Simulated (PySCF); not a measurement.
Level of theory: PBE-D3(BJ)/def2-TZVP // BP86-D3(BJ)/def2-SVP (PySCF). Gas-phase values, no solvent. 

Reference species: [Mo(F)6] (neutral, multiplicity 1).

- coordination number = 6
- HOMO–LUMO gap = 4.33 eV

Changed species: [Mo(F)2(CH3)4] (4 of 6 F replaced by CH3; the reference has 0 of 6 F replaced by CH3).

**Question.** What does the change do to the coordination number and HOMO–LUMO gap?

**Answer.** the coordination number is nearly the same; the HOMO–LUMO gap falls by 1.44 eV, to 2.89 eV.
